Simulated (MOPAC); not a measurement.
Input file for MOPAC: PM3 on CH3FOPb (SMILES C[O][Pb][F]), a point of a torsion scan.

```
PM3 1SCF PRECISE CHARGE=0 THREADS=1
CH3FOPb

C     -1.02437889 1    -0.11116622 1     0.20019806 1
O     -0.12237056 1     0.90225652 1    -0.09328033 1
Pb     1.38406819 1     1.64930057 1    -1.28304038 1
F      1.75169741 1     0.19722437 1    -2.77571706 1
H     -0.94670883 1    -0.94424015 1    -0.50600119 1
H     -2.04585550 1     0.28616322 1     0.16618039 1
H     -0.83554184 1    -0.48813296 1     1.21249797 1
```

Output:

```
*******************************************************************************
 **                                                                           **
 **                              MOPAC v23.2.5                                **
 **                                                                           **
 *******************************************************************************
 ** MOPAC's Digital Object Identifier: https://doi.org/10.5281/zenodo.6511958 **
 **                                                                           **
 ** Please cite the open-source release paper for use of this MOPAC version:  **
 ** J. E. Moussa and J. J. P. Stewart (2026)                                  **
 ** MOPAC: An open-source semiempirical molecular orbital program             **
 ** J. Open Source Softw., 11(119), 8025, https://doi.org/10.21105/joss.08025 **
 *******************************************************************************

                              PM3 CALCULATION RESULTS

 *******************************************************************************
 *  PM3        - The PM3 Hamiltonian to be used
 *
 *
 *
 *                 CHARGE ON SYSTEM = 0
 *
 *
 *
 *  PRECISE    - TIGHTER CRITERIA TO BE USED
 *  1SCF       - DO 1 SCF AND THEN STOP
 *  THREADS=1  - MULTI-THREADING NOT USED
 *  T=         - A TIME OF 172800.0 SECONDS REQUESTED
 *  DUMP=N     - RESTART FILE WRITTEN EVERY 7200.0 SECONDS REQUESTED
 *******************************************************************************
PM3 1SCF PRECISE CHARGE=0 THREADS=1
 CH3FOPb

   ATOM   CHEMICAL          X               Y               Z
  NUMBER   SYMBOL      (ANGSTROMS)     (ANGSTROMS)     (ANGSTROMS)

     1       C         -1.02437889  *  -0.11116622  *   0.20019806  *
     2       O         -0.12237056  *   0.90225652  *  -0.09328033  *
     3      Pb          1.38406819  *   1.64930057  *  -1.28304038  *
     4       F          1.75169741  *   0.19722437  *  -2.77571706  *
     5       H         -0.94670883  *  -0.94424015  *  -0.50600119  *
     6       H         -2.04585550  *   0.28616322  *   0.16618039  *
     7       H         -0.83554184  *  -0.48813296  *   1.21249797  *



          CARTESIAN COORDINATES

    NO.       ATOM           X           Y           Z

     1         C         -1.0244     -0.1112      0.2002
     2         O         -0.1224      0.9023     -0.0933
     3        Pb          1.3841      1.6493     -1.2830
     4         F          1.7517      0.1972     -2.7757
     5         H         -0.9467     -0.9442     -0.5060
     6         H         -2.0459      0.2862      0.1662
     7         H         -0.8355     -0.4881      1.2125

  H: (PM3): J. J. P. STEWART, J. COMP. CHEM. 10, 209 (1989).
  C: (PM3): J. J. P. STEWART, J. COMP. CHEM. 10, 209 (1989).
  O: (PM3): J. J. P. STEWART, J. COMP. CHEM. 10, 209 (1989).
  F: (PM3): J. J. P. STEWART, J. COMP. CHEM. 10, 209 (1989).
 Pb: (PM3): J. J. P. STEWART, J. COMP. CHEM. 12, 320-341 (1991).

           Empirical Formula: C H3 O Pb F  =     7 atoms



      MOLECULAR POINT GROUP   :   Cs


      RHF CALCULATION, NO. OF DOUBLY OCCUPIED LEVELS = 12


 -------------------------------------------------------------------------------
 PM3 1SCF PRECISE CHARGE=0 THREADS=1
 CH3FOPb



     1SCF WAS SPECIFIED, SO BFGS WAS NOT USED
     SCF FIELD WAS ACHIEVED


                              PM3 CALCULATION
                                                       MOPAC v23.2.5 Linux




          FINAL HEAT OF FORMATION =        -73.29994 KCAL/MOL =    -306.68694 KJ/MOL


          COSMO AREA              =        119.27 SQUARE ANGSTROMS
          COSMO VOLUME            =        104.14 CUBIC ANGSTROMS

          IONIZATION POTENTIAL    =          9.822216 EV
          HOMO LUMO ENERGIES (EV) =         -9.822 -1.815
          NO. OF FILLED LEVELS    =         12
          MOLECULAR WEIGHT        =        257.2325         POINT GROUP:  Cs

          MOLECULAR DIMENSIONS (Angstroms)

            Atom       Atom       Distance
            H     6    F     4     4.80459
            H     5   Pb     3     2.75858
            F     4    H     7     1.72515


          SCF CALCULATIONS        =          1





   ATOM   CHEMICAL          X               Y               Z
  NUMBER   SYMBOL      (ANGSTROMS)     (ANGSTROMS)     (ANGSTROMS)

     1       C         -1.02437889  *  -0.11116622  *   0.20019806  *
     2       O         -0.12237056  *   0.90225652  *  -0.09328033  *
     3      Pb          1.38406819  *   1.64930057  *  -1.28304038  *
     4       F          1.75169741  *   0.19722437  *  -2.77571706  *
     5       H         -0.94670883  *  -0.94424015  *  -0.50600119  *
     6       H         -2.04585550  *   0.28616322  *   0.16618039  *
     7       H         -0.83554184  *  -0.48813296  *   1.21249797  *

                             CARTESIAN COORDINATES

   1    C       -1.024378890    -0.111166220     0.200198060
   2    O       -0.122370560     0.902256520    -0.093280330
   3   Pb        1.384068190     1.649300570    -1.283040380
   4    F        1.751697410     0.197224370    -2.775717060
   5    H       -0.946708830    -0.944240150    -0.506001190
   6    H       -2.045855500     0.286163220     0.166180390
   7    H       -0.835541840    -0.488132960     1.212497970


           Empirical Formula: C H3 O Pb F  =     7 atoms



      MOLECULAR POINT GROUP   :   Cs


                  EIGENVALUES
 -35.82603 -25.68695 -17.69074 -16.22954 -14.80371 -14.78165 -14.32971 -13.58459
 -13.57066 -10.74048 -10.14212  -9.82222  -1.81543  -0.31388   0.37076   4.37027
   4.94574   4.95100   6.10629


              NET ATOMIC CHARGES AND DIPOLE CONTRIBUTIONS

  ATOM NO.   TYPE          CHARGE      No. of ELECS.   s-Pop       p-Pop
    1          C           0.161459        3.8385     1.11284     2.72570
    2          O          -0.590714        6.5907     1.81520     4.77551
    3         Pb           0.902589        3.0974     1.90769     1.18972
    4          F          -0.466506        7.4665     1.75166     5.71485
    5          H          -0.010584        1.0106     1.01058
    6          H           0.001879        0.9981     0.99812
    7          H           0.001877        0.9981     0.99812
 DIPOLE           X         Y         Z       TOTAL
 POINT-CHG.     1.650     4.108     1.115     4.566
 HYBRID        -0.910    -1.473    -0.034     1.732
 SUM            0.740     2.635     1.081     2.943


          ATOMIC ORBITAL ELECTRON POPULATIONS

     Atom    s        px        py        pz
    1  C   1.11284   0.89690   0.88094   0.94785
    2  O   1.81520   1.51705   1.51201   1.74645
    3 Pb   1.90769   0.32773   0.50522   0.35677
    4  F   1.75166   1.94833   1.89616   1.87036
    5  H   1.01058
    6  H   0.99812
    7  H   0.99812

 **********************
 *                    *
 * JOB ENDED NORMALLY *
 *                    *
 **********************




 == MOPAC DONE ==
```

The run finished.

Cost: very roughly 0.020 core-seconds.
